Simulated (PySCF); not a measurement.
C₂HO₂, doublet, at a GFN2-xTB geometry, atoms displaced at random by about 0.02 Å a coordinate. Base run: PySCF with PBE/STO-3G.

PySCF was given this input:
```python
from pyscf import gto, scf, dft
from pyscf.geomopt import geometric_solver

mol = gto.Mole()
mol.atom = '''
    C     0.27932756    0.56260393   -0.04764863
    C    -0.07408975   -0.71749385    0.02968255
    O     0.85622869    1.63291404   -0.01158348
    O    -1.13701130   -1.34194785    0.02692183
    H     0.92285043   -1.30697435    0.05201555
'''
mol.basis = 'sto-3g'
mol.spin = 1
mol.verbose = 3
mol.build()

def method(m):
    mf = dft.UKS(m)
    mf.xc = 'pbe'
    return mf

conv, mol_eq = geometric_solver.kernel(method(mol), maxsteps=100)
print('optimisation converged:', conv)
print(mol_eq.tostring(format='xyz'))
mf = method(mol_eq)
mf.kernel()
```

Variants of this job, named by their change:

```json
[
 {"change": "base", "ΔE vs base (µEh)": "0.0", "optimiser steps": "20", "core-seconds (rough)": "70"},
 {"change": "convergence_set = NWCHEM_LOOSE", "ΔE vs base (µEh)": "0.0", "optimiser steps": "20", "core-seconds (rough)": "90"},
 {"change": "coordsys = cart", "ΔE vs base (µEh)": "-0.6", "optimiser steps": "34", "core-seconds (rough)": "100"},
 {"change": "convergence_set = TURBOMOLE", "ΔE vs base (µEh)": "0.0", "optimiser steps": "20", "core-seconds (rough)": "80"},
 {"change": "coordsys = prim", "ΔE vs base (µEh)": "-0.9", "optimiser steps": "19", "core-seconds (rough)": "90"},
 {"change": "convergence_set = GAU_TIGHT", "ΔE vs base (µEh)": "0.0", "optimiser steps": "24", "core-seconds (rough)": "80"},
 {"change": "trust = 0.02", "ΔE vs base (µEh)": "-0.5", "optimiser steps": "21", "core-seconds (rough)": "80"}
]
```

Open shells are given as the SCF converged; they aren't shown to be the lowest states, and a large step between rows can be another state.
